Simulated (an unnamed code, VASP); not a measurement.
## Cross-check of SnTeSe (2H SnSeTe monolayer) between VASP and the unnamed code

One calculation is typed for both programs; each brings its own data sets. How far apart do they land? Of the first pair: The structure shown is the start of the unnamed-code relaxation below; VASP solves that cell, so the two are compared at the walk's first step.

Main program and level: unnamed code; plane waves, with VASP 6.6.1 beside it; PBE.

## 1. Set-up

The cell holds 3 atoms: 1 Sn, 1 Se and 1 Te. Cell: a = 3.737 Å, b = 3.737 Å, c = 16.470 Å, α = 90.0°, β = 90.0°, γ = 120.0°. As first built, before any earlier steps moved the atoms or strained the cell (in the runner's words): own sheet built from covalent radii; start for a relaxation. Vacuum lies along c.

## 2. The unnamed code: relaxation, PBE

The unnamed code runs on its default PAW (the set named soft_2) files.

The two programs are compared at the cell with which this relaxation starts, whose forces are those of its first step.

Contents of input.yaml:

```yaml
crystal:
  lattice:
    - [3.7373270574, 0.0, 0.0]
    - [-1.8686635287, 3.2366201739, 0.0]
    - [0.0, 0.0, 16.47]
  atoms:
    - { symbol: Sn, position: [0.0, 0.0, 0.5154714485] }
    - { symbol: Se, position: [0.3333333333, 0.6666666667, 0.617157042] }
    - { symbol: Te, position: [0.3333333333, 0.6666666667, 0.3673715094] }
kpoints:
  mp_grid: { grid: [7, 7, 1] }
scf:
  occupations: { method: fermi_dirac, width: 0.05 }
  max_iter: 100
hamiltonian:
  xc: pbe
relax:
  adjacent_minimum: "off"
  f_tol: 0.01
  max_steps: 60
  cell: { fix: [c, alpha, beta] }
```

Run with:

```
$ dft run input.yaml --threads 4 --pin off --max-ram 10240MiB --backend cpu --events-out ev --progress --plain --runs-dir out
```

Numbers of over 12 decimals in the logs are rounded to 6 here.

The program printed:

```text
Engine: dft, x86_64-unknown-linux-gnu
Pseudopotentials: kind: paw
Pseudopotential: Sn, paw, valence charge 14, recommended cutoff 420 eV (normal), Sn.paw
Pseudopotential: Se, paw, valence charge 16, recommended cutoff 420 eV (normal), Se.paw
Pseudopotential: Te, paw, valence charge 16, recommended cutoff 420 eV (normal), Te.paw
Functional definition: PBE
  parameter kappa = 0.804
  parameter beta = 0.066725
  exchange = pbe_x(kappa = kappa, mu = beta*pi^2/3)
  correlation = pbe_c(beta = beta)
Crystal: 3 atoms, lattice volume = 199.226 Å³
Basis set: ecut = 420 eV, 3931 PW (Γ), exchange–correlation on 50×50×240 points (8 copies of the dense FFT grid, shifted against one another)
Bands: 28, of which v1, the nominal top of the filled ones, is band 23 counted from 1 (22 counted from 0)
Symmetry: 6 space group operations
Space group: P3m1 (ITA 156), of the structure as read, at distance tolerance 5.8e-5 Å
k-points: 8 of 49 (time reversal used)
Non-local potential: Sn, projectors of the file, l = 0: 2, l = 1: 2, l = 2: 2, l = 3: 2
Non-local potential: Se, projectors of the file, l = 0: 2, l = 1: 2, l = 2: 3, l = 3: 1
Non-local potential: Te, projectors of the file, l = 0: 2, l = 1: 2, l = 2: 2, l = 3: 2
PAW form: soft (Blöchl's): semilocal exchange-correlation on the pseudo side does not see the compensation charge
PAW one-centre angular grid: Sn, 590 points (default); XC on 64 Gauss nodes
PAW one-centre angular grid: Se, 590 points (default); XC on 64 Gauss nodes
PAW one-centre angular grid: Te, 590 points (default); XC on 64 Gauss nodes
Initial density: superposition of atomic densities (neutral atoms: chi_scale 0, normalization atom), corrected by the library's trained network
Initial wavefunctions: pseudopotential atomic-orbital guess
Functional: x = pbe(κ = 0.804, μ = 0.219515), c = pbe(β = 0.066725)
SCF iter   1: F=—  HF=-18473.185597 eV  |F-HF|=—  |Δ(HF+E_count)|=         —  Δρ=1.84e-3  dr2=1.64e-2  ethr=1.77e-3  ⟨swp⟩=7.4  Hψ=1096  notcnv=0
preconditioner: auto → LDOS  [metal: Δε(μ)=0.037 eV  Ē_g=8.552 eV  σ=0.050 eV  W_gap=0.18  n_scr=40 (ndim 8)  ℏωp=10.5 eV  f_vac=0.541  D(μ)=3.92/eV (n_scr^D=8)  β→1.0]
SCF iter   2: F=—  HF=-18473.185356 eV  |F-HF|=—  |Δ(HF+E_count)|=   2.41e-4  Δρ=9.60e-4  dr2=3.32e-3  ethr=3.57e-5  ⟨swp⟩=3.5  Hψ=538  notcnv=0
SCF iter   3: F=—  HF=-18473.184722 eV  |F-HF|=—  |Δ(HF+E_count)|=   6.34e-4  Δρ=4.48e-4  dr2=8.76e-4  ethr=7.22e-6  ⟨swp⟩=2.0  Hψ=405  notcnv=0
SCF iter   4: F=—  HF=-18473.184603 eV  |F-HF|=—  |Δ(HF+E_count)|=   1.19e-4  Δρ=1.56e-4  dr2=1.81e-4  ethr=1.90e-6  ⟨swp⟩=2.0  Hψ=366  notcnv=0
SCF iter   5: F=—  HF=-18473.184586 eV  |F-HF|=—  |Δ(HF+E_count)|=   1.73e-5  Δρ=5.38e-5  dr2=3.18e-5  ethr=3.94e-7  ⟨swp⟩=1.6  Hψ=233  notcnv=0
SCF iter   6: F=—  HF=-18473.184586 eV  |F-HF|=—  |Δ(HF+E_count)|=   3.90e-7  Δρ=1.78e-5  dr2=3.27e-6  ethr=6.92e-8  ⟨swp⟩=2.5  Hψ=331  notcnv=0
SCF iter   7: F=—  HF=-18473.184586 eV  |F-HF|=—  |Δ(HF+E_count)|=  2.11e-10  Δρ=8.47e-6  dr2=4.33e-7  ethr=7.11e-9  ⟨swp⟩=3.0  Hψ=423  notcnv=0
SCF iter   8: F=-18473.184586 eV  HF=-18473.184586 eV  |F-HF|=3.00e-8  |Δ(HF+E_count)|=   1.72e-8  Δρ=2.59e-6  dr2=2.71e-8  ethr=2.17e-10  ⟨swp⟩=5.0  Hψ=856  notcnv=0
SCF 1 converged in 8 iterations: F = -18473.184586 eV  dr2 = 2.71e-8
  greatest PAW one-centre occupation: 1.000 electrons in one spin orbital (limit 2), on the Se atom at site 1 (counted from 0), in its partial waves of l = 2
relax step   1: F+E_penalty+E_count = -18473.18458556 eV  Δ(F+E_penalty+E_count) = +0.000e0 eV  max|allowed force component| = 1.607e-1 eV/Å  Δτ_max = 0.0000 Å  P = +0.028 GPa  Ω = 199.226 Å³  fix = [c, alpha, beta]  reactions: c -0.364 GPa  (8 SCF iters, dr2 threshold 1.00e-7 eV, accepted)
[...]
relax step   3: F+E_penalty+E_count = -18473.19416589 eV  Δ(F+E_penalty+E_count) = +4.262e-3 eV  max|allowed force component| = 2.327e-1 eV/Å  Δτ_max = 0.1412 Å  P = +0.331 GPa  Ω = 206.056 Å³  energy of the carried Pulay correction = -5.464e-4 eV  fix = [c, alpha, beta]  (6 SCF iters, dr2 threshold 3.00e-7 eV, rejected (line search))
[...]
relax step   4: F+E_penalty+E_count = -18473.20378330 eV  Δ(F+E_penalty+E_count) = -5.356e-3 eV  max|allowed force component| = 2.641e-2 eV/Å  Δτ_max = 0.0670 Å  P = -0.056 GPa  Ω = 206.056 Å³  energy of the carried Pulay correction = -5.464e-4 eV  fix = [c, alpha, beta]  reactions: c -0.067 GPa  (11 SCF iters, accepted)
[...]
relax step   5: F+E_penalty+E_count = -18473.20395028 eV  Δ(F+E_penalty+E_count) = -1.670e-4 eV  max|allowed force component| = 6.122e-3 eV/Å  Δτ_max = 0.0069 Å  P = +0.004 GPa  Ω = 205.899 Å³  energy of the carried Pulay correction = -5.341e-4 eV  fix = [c, alpha, beta]  reactions: c -0.006 GPa  (5 SCF iters, dr2 threshold 4.36e-8 eV, accepted)
[...]
relax step   6: F+E_penalty+E_count = -18473.20449765 eV  Δ(F+E_penalty+E_count) = -5.474e-4 eV  max|allowed force component| = 6.053e-3 eV/Å  Δτ_max = 0.0000 Å  P = +0.004 GPa  Ω = 205.899 Å³  fix = [c, alpha, beta]  reactions: c -0.006 GPa  stress off target by 8.72e-3 GPa on what of the cell is left free  SCF on the basis re-selected at this cell (its energy is not comparable with the rows above)  (7 SCF iters)
basis re-selected at this cell: Δ(F+E_penalty+E_count) = -5.474e-4 eV, ΔP = -0.000 GPa vs the last step (what re-selecting the basis moved, of the pressure what is left beyond the Pulay correction that the steps carried, after the strain that the cell walked since its last selection, with what the two solves' SCF thresholds leave and, on support functions, any second-order correction that the steps lacked; it is no measure of the basis error at this ecutwfc). The dense FFT grid was sized anew with the basis: this SCF ran on 27×27×120 points, the steps before it on 25×25×120, so part of this shift can come from that change (see relax.cell in the input reference). [rest of the remark cut]
SCF converged after 7 iterations
Free energy (F): -18473.204498 eV
Harris-Foulkes:  -18473.204498 eV  (|F-HF|=2.18e-11)
Internal energy: -18473.186351 eV  (E = F + TS)
E sigma→0 (E₀):  -18473.195424 eV
Entropy (-TS):   -0.018146 eV (-6.049 meV/atom)
Fermi energy:    0.594085 eV
--- Per-component energies (eV) ---
  E_band       = -1107.079845
  E_kinetic    = 483.629706
  E_local      = -21831.451032  (includes V_loc(G=0)·N_el)
  E_nonlocal   = -937.884902
  E_hartree    = 10996.239212
  E_xc         = -609.351028
  E_vxc        = -296.041536  (∫ρ·V_xc dr)
  E_paw        = -10710.898221  (= ΣΔE_a)
  E_vpaw       = -517.809965  (= ΣTr[D̂ρ^β])
  E_aug_tail   = -0.000779  (compensation charges beyond the density's cutoff)
  E_ewald      = 4136.530693
  E_smearing   = -0.018146  (= −TS)
  E_closure    = -0.000000  (closes the sum)
  Σ components = -18473.204498   (vs F -18473.204498, Δ=0.00e0)
--- Forces (eV/Å), atoms counted from 1 ---
  atom   1  Sn     0.00000000    -0.00000000    -0.00605339
  atom   2  Se     0.00000000     0.00000000     0.00149604
  atom   3  Te    -0.00000000     0.00000000     0.00455760
  max |Σ_I F_I| component: 2.52e-7 eV/Å
--- Stress (GPa, compression-positive) ---
        0.008719      -0.000000      -0.000000
       -0.000000       0.008719      -0.000000
       -0.000000      -0.000000      -0.006199
  P = ⅓ Tr σ = 0.0037 GPa (0.037 kbar)
--- Relaxed structure (5 steps of the walk, 4 accepted, 1 SCFs on fresh bases) ---
  F+E_penalty+E_count = -18473.20449765 eV   max|allowed force component| = 6.053e-3 eV/Å   (the final SCF, on the basis selected at the relaxed cell)
  cell:  # Å, volume = 205.8992 Å³
    - [3.799402, 4.5944713994241355e-18, 0]
    - [-1.899701, 3.290379, 0]
    - [0, 0, 16.47]
  atoms:
    - { symbol: Sn, position: [-1.2693895073094758e-18, -3.7007434155248937e-17, 0.511580] }
    - { symbol: Se, position: [0.333333, 0.666667, 0.613028] }
    - { symbol: Te, position: [0.333333, 0.666667, 0.375392] }
```

It took 5.2 s on 4 threads of AMD EPYC 9R14 (Zen 4), shared host; peak memory 0.57 GiB.

Reading the cycles: dr2 is the Hartree energy of the density residual (eV), the measure of convergence; HF is the Harris–Foulkes estimate of the energy, which meets the free energy F at convergence.

## 3. VASP: single point, PBE, start cell, pair 1

The same cell, functional, mesh and smearing now go to VASP, with its own data sets.

Lines of VASP's logs that name or quote its potential files are left out.

Contents of INCAR:

```
SYSTEM = SnTeSe
PREC = Accurate
ENCUT = 400
EDIFF = 1E-06
NELM = 120
ISMEAR = -1
SIGMA = 0.05
LREAL = .FALSE.
ALGO = Normal
GGA = PE
NBANDS = 19
LORBIT = 11
LWAVE = .FALSE.
LCHARG = .FALSE.
ISIF = 2
LASPH = .TRUE.
GGA_COMPAT = .FALSE.
```

Contents of POSCAR:

```
SnTeSe
1.0
    3.7373270000      0.0000000000      0.0000000000
   -1.8686640000      3.2366200000      0.0000000000
    0.0000000000      0.0000000000     16.4700000000
Sn Se Te
1 1 1
Direct
    0.0000000000      0.0000000000      0.5154714633
    0.3333334740      0.6666667697      0.6171570128
    0.3333334740      0.6666667697      0.3673715240
```

Contents of KPOINTS:

```
Automatic mesh
0
Gamma
7 7 1
0 0 0
```

The projector-augmented-wave data sets are Sn_d, Se and Te (PBE family, release 64).

Run with:

```
$ mpirun -np 1 vasp_std
```

The program printed:

```text
[banner, memory and clock lines left out]
running    1 mpi-ranks, on    1 nodes
 distrk:  each k-point on    1 cores,    1 groups
 distr:  one band on    1 cores,    1 groups

 POSCAR found type information on POSCAR SnSeTe
 POSCAR found :  3 types and       3 ions
 LDA part: xc-table for (Slater+PW92), standard interpolation
 POSCAR, INCAR and KPOINTS ok, starting setup
 FFT: planning ... GRIDC
 FFT: planning ... GRID_SOFT
 FFT: planning ... GRID
 WAVECAR not read
 entering main loop
       N       E                     dE             d eps       ncg     rms          rms(c)
DAV:   1     0.170339434316E+03    0.17034E+03   -0.10100E+04   312   0.977E+02
DAV:   2     0.583868326435E+01   -0.16450E+03   -0.16149E+03   404   0.238E+02
DAV:   3    -0.100569963437E+02   -0.15896E+02   -0.15821E+02   364   0.906E+01
DAV:   4    -0.105996867580E+02   -0.54269E+00   -0.54228E+00   426   0.188E+01
DAV:   5    -0.106129895824E+02   -0.13303E-01   -0.13303E-01   435   0.261E+00    0.521E+00
DAV:   6    -0.104568938748E+02    0.15610E+00   -0.11548E+00   377   0.543E+00    0.326E+00
DAV:   7    -0.104464901440E+02    0.10404E-01   -0.69103E-01   371   0.309E+00    0.167E+00
DAV:   8    -0.104243626265E+02    0.22128E-01   -0.20133E-01   363   0.167E+00    0.238E-01
DAV:   9    -0.104246393220E+02   -0.27670E-03   -0.14110E-02   325   0.719E-01    0.269E-01
DAV:  10    -0.104245261331E+02    0.11319E-03   -0.75519E-04   455   0.168E-01    0.228E-01
DAV:  11    -0.104244747259E+02    0.51407E-04   -0.26693E-04   349   0.830E-02    0.862E-02
DAV:  12    -0.104244470593E+02    0.27667E-04   -0.29381E-04   376   0.106E-01    0.163E-02
DAV:  13    -0.104244623214E+02   -0.15262E-04   -0.29636E-05   349   0.266E-02    0.101E-02
DAV:  14    -0.104244902875E+02   -0.27966E-04   -0.64091E-06   306   0.106E-02    0.583E-03
DAV:  15    -0.104245312748E+02   -0.40987E-04   -0.21241E-05   331   0.165E-02    0.722E-03
DAV:  16    -0.104245652941E+02   -0.34019E-04   -0.44777E-06   325   0.105E-02    0.941E-03
DAV:  17    -0.104245872250E+02   -0.21931E-04   -0.15934E-06   299   0.528E-03    0.450E-03
DAV:  18    -0.104245962761E+02   -0.90511E-05   -0.21701E-07   321   0.227E-03    0.138E-03
DAV:  19    -0.104246091866E+02   -0.12911E-04   -0.34972E-07   261   0.303E-03    0.121E-03
DAV:  20    -0.104246107751E+02   -0.15885E-05   -0.34092E-08   308   0.114E-03    0.497E-04
DAV:  21    -0.104246118252E+02   -0.10500E-05   -0.36213E-08   277   0.798E-04    0.240E-04
DAV:  22    -0.104246119238E+02   -0.98616E-07   -0.40951E-09   289   0.316E-04
   1 F= -.10424612E+02 E0= -.10409539E+02  d E =-.301467E-01
```

OUTCAR, selected parts (step 3):

```text
ion  position               nearest neighbor table
   1  0.000  0.000  0.515-   2 2.73   2 2.73   2 2.73   3 3.26   3 3.26   3 3.26
   2  0.333  0.667  0.617-   1 2.73   1 2.73   1 2.73
   3  0.333  0.667  0.367-   1 3.26   1 3.26   1 3.26

  LATTYP: Found a hexagonal cell.
 ALAT       =     3.7373270000
 C/A-ratio  =     4.4068929478

 Subroutine GETGRP returns: Found  6 space group operations
 (whereof  6 operations were pure point group operations)

The static configuration has the point symmetry C_3v.

 Found      8 irreducible k-points:

   k-points           NKPTS =      8   k-points in BZ     NKDIM =      8   number of bands    NBANDS=     19

   dimension x,y,z NGX =    24 NGY =   24 NGZ =  108
   dimension x,y,z NGXF=    48 NGYF=   48 NGZF=  216

   ENCUT  =  400.0 eV  29.40 Ry    5.42 a.u.   6.09  6.09 26.86*2*pi/ulx,y,z

   NELECT =      26.0000    total number of electrons

 k-points in reciprocal lattice and weights: Automatic mesh
   0.00000000  0.00000000  0.00000000       0.020
   0.14285714  0.00000000  0.00000000       0.122
   0.28571429  0.00000000  0.00000000       0.122
   0.42857143  0.00000000  0.00000000       0.122
   0.14285714  0.14285714  0.00000000       0.122
   0.28571429  0.14285714  0.00000000       0.245
   0.42857143  0.14285714  0.00000000       0.122
   0.28571429  0.28571429  0.00000000       0.122

 average (electrostatic) potential at core
       1-107.6444       2 -58.7349       3 -94.9113

 E-fermi :  -0.5005

 k-point     1 :       0.0000    0.0000    0.0000
  band No.  band energies     occupation
    ...
      7     -12.0914      2.00000
      8      -7.6153      2.00000
      9      -3.2278      2.00000
     10      -1.2076      2.00000
     11      -1.2076      2.00000
     12      -0.2111      0.00611
     13       0.8101      0.00000
     14       0.8101      0.00000
     15       2.7734      0.00000
     16       3.8033      0.00000
    ...

 k-point     2 :       0.1429    0.0000    0.0000
  band No.  band energies     occupation
    ...
      8      -7.4960      2.00000
      9      -3.1071      2.00000
     10      -2.5064      2.00000
     11      -1.5132      2.00000
     12      -0.7701      1.99094
     13       0.3829      0.00000
     14       0.4683      0.00000
     15       2.6899      0.00000
     16       3.6074      0.00000
     17       3.9863      0.00000
    ...

 k-point     3 :       0.2857    0.0000    0.0000
  band No.  band energies     occupation
    ...
      8      -7.3581      2.00000
      9      -4.1737      2.00000
     10      -3.1240      2.00000
     11      -2.1879      2.00000
     12      -2.0838      2.00000
     13      -0.1820      0.00342
     14      -0.1244      0.00108
     15       1.6761      0.00000
     16       3.7330      0.00000
     17       3.9510      0.00000
    ...

  Total        0.2649913      0.2649912     -0.4469023     -0.0000000     -0.0000000      0.0000000
  in kB        2.1310601      2.1310600     -3.5939891     -0.0000003     -0.0000000      0.0000000
  external PRESSURE =       0.2227103 kB  Pullay stress =       0.0000000 kB

  energy-cutoff  :      400.00
  volume of cell :      199.23
      direct lattice vectors                 reciprocal lattice vectors
     3.737327000  0.000000000  0.000000000     0.267570914  0.154482186  0.000000000
    -1.868664000  3.236620000  0.000000000     0.000000000  0.308964290  0.000000000
     0.000000000  0.000000000 16.470000000     0.000000000  0.000000000  0.060716454

 POSITION                                       TOTAL-FORCE (eV/Angst)
 -----------------------------------------------------------------------------------
      0.00000      0.00000      8.48982         0.000000      0.000000     -0.142124
     -0.00000      2.15775     10.16458        -0.000000      0.000000     -0.018263
     -0.00000      2.15775      6.05061        -0.000000      0.000000      0.160387
 -----------------------------------------------------------------------------------
    total drift:                               -0.000219     -0.000224     -0.001211

  FREE ENERGIE OF THE ION-ELECTRON SYSTEM (eV)
  ---------------------------------------------------
  free  energy   TOTEN  =       -10.4246119238 eV

  energy  without entropy=      -10.3944652343  energy(sigma->0) =      -10.40953858

 total charge
# of ion       s       p       d       tot
------------------------------------------
    1        1.238   0.876  10.024  12.138
    2        1.486   2.281   0.028   3.795
    3        1.423   1.800   0.022   3.244
--------------------------------------------------
tot          4.147   4.957  10.074  19.178

[... 3 further parts left out ...]
```

## 4. Differences

Known differences besides the potentials themselves: the data sets hold 46 valence electrons in the unnamed code (on its default PAW (the set named soft_2) files) and 26 in VASP; the cutoff is 420 eV in the unnamed code and 400 eV in VASP. Total energies have different zeros and are not compared.

Forces (eV/Å; atoms numbered as in POSCAR):

| atom | unnamed code x, y, z | VASP x, y, z |
| --- | --- | --- |
| Sn1 | 0.000, 0.000, -0.125 | 0.000, 0.000, -0.142 |
| Se2 | 0.000, 0.000, -0.036 | 0.000, 0.000, -0.018 |
| Te3 | 0.000, 0.000, 0.161 | 0.000, 0.000, 0.160 |

The forces differ by 8.2 meV/Å r.m.s., which is 11.5 % of the r.m.s. force of 0.072 eV/Å (both taken over all components). Where the cell holds vacuum, a pressure given here is an average over it and none of the material.

## 5. The unnamed code: relaxation, PBE

This run makes the geometry at which the two programs are then compared.

The structure compared here is the end of the unnamed-code relaxation.

This is the run of step 2 again, met here at its other cell.

## 6. VASP: single point, PBE, cell relaxed in part, pair 2

The same cell, functional, mesh and smearing now go to VASP, with its own data sets.

Edit INCAR of step 3 so:

```diff
@@ -2,3 +2,3 @@
 PREC = Accurate
-ENCUT = 400
+ENCUT = 500
 EDIFF = 1E-06
```

Contents of POSCAR:

```
SnTeSe
1.0
    3.7994020364      0.0000000000      0.0000000000
   -1.8997010182      3.2903786827      0.0000000000
    0.0000000000      0.0000000000     16.4700000000
Sn Se Te
1 1 1
Direct
    0.0000000000      0.0000000000      0.5115797119
    0.3333333333      0.6666666667      0.6130278161
    0.3333333333      0.6666666667      0.3753924719
```

KPOINTS is that of step 3.

Run with:

```
$ mpirun -np 1 vasp_std
```

The program printed:

```text
[... set-up lines as in an earlier step ...]
 entering main loop
       N       E                     dE             d eps       ncg     rms          rms(c)
DAV:   1     0.169845378200E+03    0.16985E+03   -0.11127E+04   328   0.113E+03
DAV:   2     0.679361339218E+01   -0.16305E+03   -0.15968E+03   374   0.244E+02
DAV:   3    -0.100902581486E+02   -0.16884E+02   -0.16748E+02   410   0.931E+01
DAV:   4    -0.106312147891E+02   -0.54096E+00   -0.54010E+00   413   0.180E+01
[...]
DAV:  18    -0.104446554988E+02   -0.86117E-05   -0.12805E-07   307   0.182E-03    0.704E-04
DAV:  19    -0.104446592078E+02   -0.37090E-05   -0.75254E-08   291   0.125E-03    0.266E-04
DAV:  20    -0.104446600570E+02   -0.84920E-06   -0.17828E-08   283   0.565E-04
   1 F= -.10444660E+02 E0= -.10435602E+02  d E =-.181168E-01
```

Hardware: 1 MPI rank of AMD EPYC 7R43 (Zen 3), shared host.

Parts of OUTCAR (step 6):

```text
  Total        0.0136070      0.0136070      0.0090324      0.0000000      0.0000000      0.0000000
  in kB        0.1058808      0.1058808      0.0702846      0.0000000      0.0000000      0.0000000
  external PRESSURE =       0.0940154 kB  Pullay stress =       0.0000000 kB

 POSITION                                       TOTAL-FORCE (eV/Angst)
 -----------------------------------------------------------------------------------
      0.00000      0.00000      8.42572        -0.000000     -0.000000     -0.018174
     -0.00000      2.19359     10.09657         0.000000      0.000000      0.015813
     -0.00000      2.19359      6.18271         0.000000      0.000000      0.002361
 -----------------------------------------------------------------------------------
    total drift:                                0.000000      0.000000     -0.000598

  FREE ENERGIE OF THE ION-ELECTRON SYSTEM (eV)
  ---------------------------------------------------
  free  energy   TOTEN  =       -10.4446600570 eV

  energy  without entropy=      -10.4265432311  energy(sigma->0) =      -10.43560164

[... 1 part as in an earlier step ...]

[... 2 further parts left out ...]
[key lines of the parts left out:]
E-fermi :  -0.7931
```

(Continued in part 2 of 2.)

[Lines on the potential files, build, host, timing and source positions are cut from VASP's logs without a mark.]

[Logs are printed without paths, hosts, clocks, repeated set-up lines and the standing remarks that a program may print on its own settings, such as how far it seeks lower states.]

[Hosts, paths, dates, database ids (printed as entryN), source tags and the programs' standing remarks are cut or masked in the printed files.]

[VASP runs that did not converge can be left out without a line of their own.]
